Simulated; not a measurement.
# NMR shift of metallic Ge2W from a Zeeman field

Aim: the contact shift that conduction electrons give to the nuclei of Ge2W, and how far it is converged.

Method: DFT, PBE, plane-wave PAW, default files (PAW set soft_2), collinear spin, scalar-relativistic.

The database entry behind the starting cell has ideal inner coordinates that were not refined, so it need not match the best structure at ambient conditions.

**1. Starting point**

It takes space group I4/mmm (No. 139, tetragonal). The conventional cell has a = 3.320 Å, b = 3.320 Å, c = 8.192 Å, α = 90.00°, β = 90.00°, γ = 90.00°. W has 10 Ge at 2.72 to 2.73 Å nearest. Ge has 5 Ge at 2.72 to 2.73 Å and 5 W at 2.72 to 2.73 Å nearest. Farther neighbours are not listed.

The cell is an entry of the Crystallography Open Database; it need not be the form that is stable at ambient conditions.

**2. Applying a field to the spins**

A field acting on the spins alone polarises the electrons at the Fermi level, and through exchange the cores. The spin density that this leaves at a nucleus gives the contact field (2μ₀/3) μB ρ_s, and its ratio to B is the isotropic contact shift K; the spin-dipolar anisotropy is not included. The field, 300 T, is far above laboratory fields so that the moment stands clear of numerical noise; it splits the spins by 35 meV, against a smearing of 100 meV. The net moment comes from states near the Fermi level, so the mesh must be dense.

Contents of input.yaml:

```yaml
crystal:
  lattice:
    - [-1.66, 1.66, 4.096]
    - [1.66, -1.66, 4.096]
    - [1.66, 1.66, -4.096]
  atoms:
    - { symbol: W, position: [0.0, 0.0, 0.0] }
    - { symbol: Ge, position: [0.6667, 0.6667, 0.0] }
    - { symbol: Ge, position: [0.3333, 0.3333, 0.0] }
kpoints:
  mp_grid: { grid: [18, 18, 18] }
scf:
  lower_state_search: "off"
  occupations: { method: fermi_dirac, width: 0.1 }
  convergence: { dr2_threshold: 1.0e-10 }
hamiltonian:
  xc: pbe
output:
  efg: { contact_densities: true, quadrupole_moments_barn: { Ge: -0.196 } }
  forces: false
  dos: { de: 0.02 }
  write_density: true
  write_potential: true
  elf: true
  volumetric_format: npy
magnetization:
  spin_polarized: true
  magnetic_field: 300
```

Launch:

```sh
$ dft run input.yaml --threads 4 --pin off --max-ram 8192MiB --backend cpu --events-out ev --progress --plain --runs-dir out
```

Numbers of over 12 decimals in the logs are rounded to 6 here.

What it wrote:

```text
[a pick of lines, long numbers rounded; other set-up, energy and force rows are left out]
Functional definition: PBE
Basis set: ecut = 420 eV, 897 PW (Γ)
Symmetry: 16 space group operations
k-points: 480 of 5832
SCF iter   1: F=—  HF=-18974.878986 eV  |F-HF|=—  |Δ(HF+E_count)|=         —  Δρ=2.62e-2 (↑2.59e-2 ↓2.62e-2)  dr2=1.52e0  dr2_m=3.82e-5  M=0.019 μB ∫|m|=0.019 μB  β_m=1.00  ethr=3.10e-3  ⟨swp⟩=5.2  Hψ=100473  notcnv=0
preconditioner: auto → Kerker (q_TF=auto, 2.696 Å⁻¹)  [metal: Δε(μ)=0.001 eV  Ē_g=20.695 eV  σ=0.100 eV  W_gap=0.00  n_scr=14 (ndim 8)  ℏωp=32.2 eV  f_vac=0.000  D(μ)=1.09/eV (n_scr^D=10)]
SCF iter   2: F=—  HF=-18973.501314 eV  |F-HF|=—  |Δ(HF+E_count)|=    1.38e0  Δρ=3.40e-2 (↑1.95e-2 ↓3.40e-2)  dr2=6.50e-1  dr2_m=1.98e-1  M=1.460 μB ∫|m|=1.460 μB  ethr=3.10e-3  ⟨swp⟩=2.0  Hψ=38435  notcnv=0  defer=81
SCF iter   3: F=—  HF=-18974.526138 eV  |F-HF|=—  |Δ(HF+E_count)|=         —  Δρ=2.94e-2 (↑2.94e-2 ↓1.84e-2)  dr2=5.94e-1  dr2_m=1.19e-1  M=0.252 μB ∫|m|=0.296 μB  β_m=0.30  ethr=1.55e-3  ⟨swp⟩=1.6  Hψ=27916  notcnv=0  defer=105
SCF iter   4: F=—  HF=-18974.505367 eV  |F-HF|=—  |Δ(HF+E_count)|=   2.08e-2  Δρ=2.11e-2 (↑2.11e-2 ↓1.42e-2)  dr2=2.36e-1  dr2_m=6.83e-2  M=0.193 μB ∫|m|=0.236 μB  β_m=0.30  ethr=1.41e-3  ⟨swp⟩=2.0  Hψ=30771  notcnv=0  defer=106
SCF iter   5: F=—  HF=-18974.503454 eV  |F-HF|=—  |Δ(HF+E_count)|=   1.91e-3  Δρ=1.13e-2 (↑1.07e-2 ↓1.13e-2)  dr2=2.91e-2  dr2_m=4.03e-2  M=0.141 μB ∫|m|=0.188 μB  β_m=0.30  ethr=5.63e-4  ⟨swp⟩=2.1  Hψ=43556  notcnv=0  defer=112
SCF iter   6: F=—  HF=-18974.522151 eV  |F-HF|=—  |Δ(HF+E_count)|=   1.87e-2  Δρ=7.71e-3 (↑7.71e-3 ↓7.18e-3)  dr2=1.31e-3  dr2_m=2.26e-2  M=0.118 μB ∫|m|=0.159 μB  β_m=0.30  ethr=6.93e-5  ⟨swp⟩=1.2  Hψ=32920  notcnv=0  defer=93
SCF iter   7: F=—  HF=-18974.532416 eV  |F-HF|=—  |Δ(HF+E_count)|=   1.03e-2  Δρ=5.71e-3 (↑5.65e-3 ↓5.71e-3)  dr2=2.57e-4  dr2_m=1.32e-2  M=0.096 μB ∫|m|=0.133 μB  β_m=0.30  ethr=3.11e-6  ⟨swp⟩=2.5  Hψ=45995  notcnv=0  defer=82
SCF iter   8: F=—  HF=-18974.538734 eV  |F-HF|=—  |Δ(HF+E_count)|=   6.32e-3  Δρ=4.45e-3 (↑4.45e-3 ↓4.27e-3)  dr2=1.02e-4  dr2_m=7.83e-3  M=0.080 μB ∫|m|=0.112 μB  β_m=0.30  ethr=6.11e-7  ⟨swp⟩=2.0  Hψ=46104  notcnv=0  defer=82
SCF iter   9: F=—  HF=-18974.542296 eV  |F-HF|=—  |Δ(HF+E_count)|=   3.56e-3  Δρ=3.42e-3 (↑3.33e-3 ↓3.42e-3)  dr2=2.10e-5  dr2_m=4.71e-3  M=0.067 μB ∫|m|=0.095 μB  β_m=0.30  ethr=2.43e-7  ⟨swp⟩=2.0  Hψ=44317  notcnv=0  defer=82
SCF iter  10: F=—  HF=-18974.544486 eV  |F-HF|=—  |Δ(HF+E_count)|=   2.19e-3  Δρ=2.67e-3 (↑2.59e-3 ↓2.67e-3)  dr2=1.33e-5  dr2_m=2.86e-3  M=0.057 μB ∫|m|=0.080 μB  β_m=0.63  ethr=4.99e-8  ⟨swp⟩=2.1  Hψ=46522  notcnv=0  defer=82
SCF iter  11: F=—  HF=-18974.547960 eV  |F-HF|=—  |Δ(HF+E_count)|=   3.47e-3  Δρ=3.25e-4 (↑3.25e-4 ↓3.23e-4)  dr2=4.93e-7  dr2_m=4.31e-5  M=0.023 μB ∫|m|=0.028 μB  β_m=0.82  ethr=3.16e-8  ⟨swp⟩=3.4  Hψ=59971  notcnv=0  defer=82
SCF iter  12: F=—  HF=-18974.548014 eV  |F-HF|=—  |Δ(HF+E_count)|=         —  Δρ=2.62e-4 (↑2.57e-4 ↓2.62e-4)  dr2=6.46e-7  dr2_m=2.76e-5  M=0.015 μB ∫|m|=0.015 μB  β_m=0.82  ethr=1.17e-9  ⟨swp⟩=6.1  Hψ=129858  notcnv=0  defer=18
SCF iter  13: F=—  HF=-18974.548039 eV  |F-HF|=—  |Δ(HF+E_count)|=   2.49e-5  Δρ=1.11e-4 (↑1.11e-4 ↓1.00e-4)  dr2=5.36e-7  dr2_m=4.49e-6  M=0.017 μB ∫|m|=0.017 μB  β_m=0.91  ethr=1.17e-9  ⟨swp⟩=2.0  Hψ=54189  notcnv=0  defer=18
SCF iter  14: F=—  HF=-18974.548044 eV  |F-HF|=—  |Δ(HF+E_count)|=   5.33e-6  Δρ=4.94e-5 (↑3.67e-5 ↓4.94e-5)  dr2=7.38e-7  dr2_m=5.80e-7  M=0.018 μB ∫|m|=0.018 μB  β_m=0.83  ethr=1.17e-9  ⟨swp⟩=2.3  Hψ=46908  notcnv=0  defer=18
SCF iter  15: F=—  HF=-18974.548044 eV  |F-HF|=—  |Δ(HF+E_count)|=   4.36e-7  Δρ=1.03e-5 (↑1.03e-5 ↓9.64e-6)  dr2=1.81e-9  dr2_m=4.10e-8  M=0.019 μB ∫|m|=0.019 μB  β_m=0.92  ethr=1.17e-9  ⟨swp⟩=2.0  Hψ=44136  notcnv=0  defer=18
SCF iter  16: F=—  HF=-18974.548044 eV  |F-HF|=—  |Δ(HF+E_count)|=   8.85e-8  Δρ=1.66e-6 (↑9.08e-7 ↓1.66e-6)  dr2=4.79e-10  dr2_m=6.57e-10  M=0.019 μB ∫|m|=0.019 μB  β_m=0.94  ethr=4.31e-12  ⟨swp⟩=3.0  Hψ=53001  notcnv=0  defer=18
SCF iter  17: F=-18974.548044 eV  HF=-18974.548044 eV  |F-HF|=1.46e-11  |Δ(HF+E_count)|=   1.19e-9  Δρ=2.83e-7 (↑2.83e-7 ↓1.91e-7)  dr2=2.12e-11  dr2_m=2.02e-11  M=0.019 μB ∫|m|=0.019 μB  β_m=0.97  ethr=1.00e-12  ⟨swp⟩=1.7  Hψ=78745  notcnv=0
SCF iter  18: F=-18974.548044 eV  HF=-18974.548044 eV  |F-HF|=0.00e0  |Δ(HF+E_count)|=  4.37e-11  Δρ=3.49e-8 (↑3.49e-8 ↓3.47e-8)  dr2=1.18e-13  dr2_m=4.73e-13  M=0.019 μB ∫|m|=0.019 μB  β_m=0.99  ethr=1.00e-12  ⟨swp⟩=1.1  Hψ=56563  notcnv=0
SCF iter  19: F=-18974.548044 eV  HF=-18974.548044 eV  |F-HF|=3.64e-12  |Δ(HF+E_count)|=  3.64e-12  Δρ=3.81e-9 (↑3.81e-9 ↓3.26e-9)  dr2=8.94e-15  dr2_m=4.02e-15  M=0.019 μB ∫|m|=0.019 μB  ethr=1.00e-12  ⟨swp⟩=1.0  Hψ=55578  notcnv=0
SCF converged after 19 iterations
Magnetization: 0.0188 μB (21.0094 up, 20.9906 down)
Absolute magnetization: 0.0189 μB (∫|ρ↑−ρ↓|, with the PAW one-centre terms)
Per-site moments (μB) at R_I (Å): [(0.011829, 1.120306), (0.00122596, 1.120136), (0.00122596, 1.120136)]
Free energy (F): -18974.548044 eV
Fermi energy:    17.847499 eV
--- PAW observables at the nuclei: V_zz in 10²¹ V/m², potentials from the cell's mean, atoms counted from 1 ---
  atom   1  W  V_zz =    -7.492241   η = 0.0000   by run symmetry: allowed
            electrostatic potential = -14813.717798 V   contact ρ = 8821933.600560 e/Å³   contact ρ_s (e/Å³): all electrons -0.049105, valence -0.050836
  atom   2  Ge V_zz =    -1.273716   η = 0.0000   by run symmetry: allowed   C_q = +6.0365 MHz
            electrostatic potential = -4333.078502 V   contact ρ = 210251.319343 e/Å³   contact ρ_s (e/Å³): all electrons +0.057629, valence +0.056701
  atom   3  Ge V_zz =    -1.273716   η = 0.0000   by run symmetry: allowed   C_q = +6.0365 MHz
            electrostatic potential = -4333.078502 V   contact ρ = 210251.319343 e/Å³   contact ρ_s (e/Å³): all electrons +0.057629, valence +0.056701
--- Band table (eV; the first three rows and the last of 960) ---
  k-point 0 ↑: bands = ["-56.1780", "-20.4580", "-20.4191", "-20.4191", "-7.0187", "-7.0125", "-6.9588", "-6.9577", "-6.9577", "-6.9307", "-6.9056", "-6.9044", "-6.9044", "-6.8577", "3.6682", "11.5419", "12.9222", "15.0170", "15.1994", "15.1994", "18.5578", "19.9640", "21.3628", "21.3628", "21.7793", "22.5368", "23.0490"]
  k-point 1 ↑: bands = ["-56.1777", "-20.4571", "-20.4233", "-20.4229", "-7.0196", "-7.0101", "-6.9610", "-6.9607", "-6.9574", "-6.9272", "-6.9118", "-6.9046", "-6.8979", "-6.8568", "3.7613", "11.6305", "12.7308", "14.9995", "15.0359", "15.4467", "18.1561", "19.7273", "21.1924", "21.4044", "21.7514", "22.3258", "23.3907"]
  k-point 2 ↑: bands = ["-56.1769", "-20.4546", "-20.4355", "-20.4340", "-7.0233", "-7.0036", "-6.9674", "-6.9645", "-6.9564", "-6.9204", "-6.9174", "-6.9058", "-6.8915", "-6.8537", "4.0375", "11.8790", "12.3419", "14.4880", "15.0963", "15.9278", "17.1673", "19.3366", "21.0743", "21.5016", "21.6645", "22.1283", "24.1217"]
  k-point 479 ↓: bands = ["-56.1373", "-20.4223", "-20.3770", "-20.3770", "-7.0099", "-6.9863", "-6.9763", "-6.9577", "-6.9577", "-6.8625", "-6.8373", "-6.8373", "-6.8296", "-6.8220", "5.5711", "6.9615", "14.8031", "15.7677", "17.0647", "17.0647", "17.4382", "17.4382", "18.6460", "20.6369", "21.8122", "25.0240", "26.5631"]
```

It took 64 s on 4 threads of AMD EPYC (Zen 3), shared host; peak memory 1.1 GiB.

The moment is 0.0188 μB a cell, a spin susceptibility of 11.7 × 10⁻⁶ emu per mole of atoms. With 7.769 T for 1 e/Å³:

```
site  nucleus  contact shift (ppm)  from valence states  rest (mostly cores)
   W     183W                -1270                -1320                   45
  Ge     73Ge                 1490                 1470                   24
```

The split depends on the files: semicore shells that they treat as valence count in the first part.

**3. Is the response linear?**

The shift is a ratio that holds only while the moment grows in step with the field, so the field is doubled.

input.yaml, as its differences from that of step 2:

```diff
@@ -20,9 +20,4 @@
   forces: false
-  dos: { de: 0.02 }
-  write_density: true
-  write_potential: true
-  elf: true
-  volumetric_format: npy
 magnetization:
   spin_polarized: true
-  magnetic_field: 300
+  magnetic_field: 600
```

What it wrote:

```text
[a pick of lines, long numbers rounded; other set-up, energy and force rows are left out]
[...]
Basis set: ecut = 420 eV, 897 PW (Γ), FFT grids on a1+a3, a2+a3, a3
Symmetry: 16 space group operations
k-points: 480 of 5832
[...]
SCF converged after 19 iterations
Magnetization: 0.0375 μB (21.0188 up, 20.9812 down)
Absolute magnetization: 0.0377 μB (∫|ρ↑−ρ↓|, with the PAW one-centre terms)
Per-site moments (μB) at R_I (Å): [(0.023588, 1.120306), (0.002456, 1.120136), (0.002456, 1.120136)]
Free energy (F): -18974.548537 eV
Fermi energy:    17.848277 eV
[...]
atom   1  W  V_zz =    -7.488651   η = 0.0000   by run symmetry: allowed
[...]
atom   2  Ge V_zz =    -1.274067   η = 0.0000   by run symmetry: allowed   C_q = +6.0381 MHz
[...]
atom   3  Ge V_zz =    -1.274067   η = 0.0000   by run symmetry: allowed   C_q = +6.0381 MHz
[...]
```

Wall time 56 s (4 threads); peak memory 1.1 GiB; 3.3 min of CPU time.

The moment goes from 0.0188 to 0.0375 μB, a factor of 2.00, and the shift of W from -1270 to -1270 ppm. The response is linear on all sites, to 3 % of the larger of shift and valence part or 3 ppm; the largest move is +6 ppm, on W.

**4. How settled the numbers are**

Each row names what differs in the settings from the first run, the PAW files staying the same unless named (PBE, default files (PAW set soft_2), mesh 18×18×18, fermi dirac smearing of 0.1 eV, cutoff 420 eV, 300 T). Shifts in ppm; times on 4 threads of AMD EPYC (Zen 3), shared host.

```
           run   time  χ_s (10⁻⁶ emu/mol)      W    Ge
     first run   64 s                11.7  -1270  1490
    mesh 6×6×6  6.5 s                16.0  -1060  2430
volume × 1.040   59 s                13.2  -1260  1650
```

**5. Summary of results**

* 183W contact shift: -1270 ppm
* 73Ge contact shift: 1490 ppm
* spin susceptibility: 11.7 × 10⁻⁶ emu per mole of atoms

What this shows: The spin part of the Knight shift is -1270 ppm on W and 1490 ppm on Ge in the first run. For its size, with shifts under 60 ppm counted as 60, Ge moves most with the settings. No row of the table has a finer mesh on this cell, so the value may still hold a sampling error; the coarser mesh 6×6×6 differs by +63 % on Ge. Over the rows of this table on the first cell the shift spans -1270 to -1060 ppm on W and 1490 to 2430 ppm on Ge. 2 further runs of this session (failed, refused or on trial settings) are not shown. The orbital shift is left out; on d- and f-block metals such as W it can be large. Spin-orbit coupling is missing.

[Logs are printed without paths, hosts, clocks, repeated set-up lines and the standing remarks that a program may print on its own settings, such as how far it seeks lower states.]

[Hosts, paths, dates, database ids (printed as entryN), source tags and the programs' standing remarks are cut or masked in the printed files.]
